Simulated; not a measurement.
System: C$_{6}$H$_{13}$S (charge 0, doublet). It need not be the lowest isomer of its formula. SMILES: CSCC[CH]CC
Coordinates optimised at B3LYP-D3(BJ)/def2-TZVP:
```xyz
20

C     -3.2486     0.5946    -0.7787
C     -2.3854     0.9999     0.4277
C     -1.6577    -0.1401     1.0503
C     -0.1739    -0.2391     1.0513
C      0.3779    -0.7108    -0.3108
S      2.1893    -0.8633    -0.3918
C      2.6679     0.8848    -0.3604
H     -3.7869     1.4550    -1.1822
H     -2.6340     0.1717    -1.5754
H     -3.9847    -0.1591    -0.4922
H     -1.6704     1.7701     0.1221
H     -3.0426     1.4741     1.1697
H     -2.2390    -0.9923     1.3861
H      0.2628     0.7385     1.2806
H      0.1747    -0.9334     1.8182
H      0.0475    -0.0454    -1.1110
H     -0.0016    -1.7074    -0.5397
H      3.7484     0.9176    -0.4928
H      2.4189     1.3577     0.5886
H      2.1969     1.4294    -1.1795
```
Charge 0, spin multiplicity 2.

Wanted: atomisation energy (electronic, to ground-state atoms), in kJ/mol. Cores are frozen in the correlated levels unless marked. UHF or UKS for open shells. Spin-orbit coupling is left out. No relativistic terms. The coupled-cluster limit lacks core correlation, which all-electron functionals hold. Basis-set limits of correlation are two-point, X^-3; Hartree-Fock from the larger set. The bracket is a focal-point correction in the basis named.

```json
[
 {"level": "r2SCAN/def2-TZVPD", "program": "unnamed code", "atomisation energy (kJ/mol)": "7719.6"},
 {"level": "B97M-V/def2-TZVPD", "program": "unnamed code", "atomisation energy (kJ/mol)": "7710.5"},
 {"level": "PBE0-D4/def2-TZVP", "program": "unnamed code + dftd4", "atomisation energy (kJ/mol)": "7765.4"},
 {"level": "PBE0/def2-TZVPD", "program": "unnamed code", "atomisation energy (kJ/mol)": "[?]"},
 {"level": "BHLYP/def2-TZVPD", "program": "unnamed code", "atomisation energy (kJ/mol)": "[?]"},
 {"level": "r2SCANh-D4/def2-TZVPD", "program": "unnamed code + dftd4", "atomisation energy (kJ/mol)": "7703.5"},
 {"level": "HSE06/def2-TZVPD", "program": "unnamed code", "atomisation energy (kJ/mol)": "7737.9"},
 {"level": "B2GP-PLYP/def2-TZVPD", "program": "unnamed code", "atomisation energy (kJ/mol)": "[?]"},
 {"level": "B2PLYP/def2-TZVPD", "program": "unnamed code", "atomisation energy (kJ/mol)": "7590.7"},
 {"level": "SCS-MP2/6-31G", "program": "unnamed code", "atomisation energy (kJ/mol)": "6630.4"},
 {"level": "SCS-MP2/cc-pV(D+d)Z", "program": "unnamed code", "atomisation energy (kJ/mol)": "7183.6"},
 {"level": "CCSD/6-31G", "program": "unnamed code", "atomisation energy (kJ/mol)": "[?]"},
 {"level": "RI-MP2/CBS(cc-pV(T+d)Z,cc-pV(Q+d)Z)+[CCSD(T)-MP2]/cc-pV(T+d)Z", "program": "unnamed code", "atomisation energy (kJ/mol)": "7695.1"}
]
```

**Question.** What belongs in the gaps?

**Answer.** 
- PBE0/def2-TZVPD, atomisation energy (kJ/mol): 7730.4
- BHLYP/def2-TZVPD, atomisation energy (kJ/mol): 7484.8
- B2GP-PLYP/def2-TZVPD, atomisation energy (kJ/mol): 7579.7
- CCSD/6-31G, atomisation energy (kJ/mol): 6615.6
